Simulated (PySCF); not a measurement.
Computed shifts of a molecule C3H7BO2, B3LYP/pcSseg-1 (PySCF), GIAO, gas phase, atoms alike by connectivity averaged where their shifts nearly agree, in ppm (number of nuclei): ¹³C: 69.9 (1), 57.2 (1), 15.5 (1). ¹H: 4.49 (2), 4.08 (3), 1.79 (2). References: ¹³C against TMS (σ = 181.3 ppm); ¹⁷O against H2O (σ = 333.8 ppm); ¹¹B against BF3 (σ = 86.3 ppm); ¹H against TMS (σ = 31.68 ppm), references at their B3LYP-D3(BJ)/def2-TZVP geometries, non-relativistic. Geometry: B3LYP-D3(BJ)/def2-SVP. One conformer was computed; it need not be the lowest.

Task: Which molecule gave these data?
(A) C/C=C/B(O)O
(B) COB1CCO1
(C) CB(O)C(C)=O
(D) OB1CC[C@@H]1O

Result: B, COB1CCO1
